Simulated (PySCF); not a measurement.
Gas-phase reaction: 2 N + H₂ → 2 NH

Energies from PySCF (xtb for GFN2), thermal terms from the rigid-rotor harmonic-oscillator model, ideal gas at 1 bar. Table values come from the NASA 1993 polynomials. † marks an energy on the PBE0/def2-TZVP geometry and frequencies; other levels use their own. MP2 and CCSD(T) freeze the core. Open shells (unrestricted): N (multiplicity 4), NH (multiplicity 3); the rest are closed-shell singlets. GFN2 has no spin-polarisation term. MP2 isn't extrapolated to the basis-set limit; its ΔH°(298 K) is -170.3 kJ in def2-SVP and -198.6 kJ in def2-TZVPP. CCSD(T) isn't extrapolated to the basis-set limit; its ΔH°(298 K) is -174.2 kJ in def2-SVP and -202.8 kJ in def2-TZVPP. The harmonic model lacks anharmonicity and excited electronic states, which grow with temperature; levels with a mode under 35 cm⁻¹ are left out. The table's entry may be an old estimate for NH (not checked at source).

ΔH° and ΔS° at 298 K: table -231 kJ, -75 J/K; CCSD(T)/def2-SVP† -174 kJ, -75 J/K; GFN2-xTB -536 kJ, -76 J/K; HF/def2-TZVP† -63 kJ, -75 J/K; MP2/def2-TZVPP† -199 kJ, -75 J/K; PBE/def2-SVP -282 kJ, -75 J/K.

Problem. With the heat capacities included, give log10 K at 500, 1200, 1400, 2000, 2500 K for each.

Solution. 
```json
[
 {"T (K)": "500", "table": "20.2", "CCSD(T)/def2-SVP†": "14.2", "GFN2-xTB": "52.0", "HF/def2-TZVP†": "2.6", "MP2/def2-TZVPP†": "16.8", "PBE/def2-SVP": "25.5"},
 {"T (K)": "1200", "table": "5.8", "CCSD(T)/def2-SVP†": "3.3", "GFN2-xTB": "19.0", "HF/def2-TZVP†": "-1.6", "MP2/def2-TZVPP†": "4.3", "PBE/def2-SVP": "8.0"},
 {"T (K)": "1400", "table": "4.3", "CCSD(T)/def2-SVP†": "2.1", "GFN2-xTB": "15.6", "HF/def2-TZVP†": "-2.0", "MP2/def2-TZVPP†": "3.0", "PBE/def2-SVP": "6.2"},
 {"T (K)": "2000", "table": "1.5", "CCSD(T)/def2-SVP†": "0.0", "GFN2-xTB": "9.4", "HF/def2-TZVP†": "-2.9", "MP2/def2-TZVPP†": "0.7", "PBE/def2-SVP": "2.9"},
 {"T (K)": "2500", "table": "0.2", "CCSD(T)/def2-SVP†": "-1.0", "GFN2-xTB": "6.5", "HF/def2-TZVP†": "-3.3", "MP2/def2-TZVPP†": "-0.5", "PBE/def2-SVP": "1.3"}
]
```
Ten kJ in ΔG° is worth 1.04 decades in K at 500 K and 0.21 at 2500 K. Holding ΔH° and ΔS° at their 298 K values would give 0.9 (table), -0.3 (CCSD(T)/def2-SVP†), 7.2 (GFN2-xTB) at 2500 K.
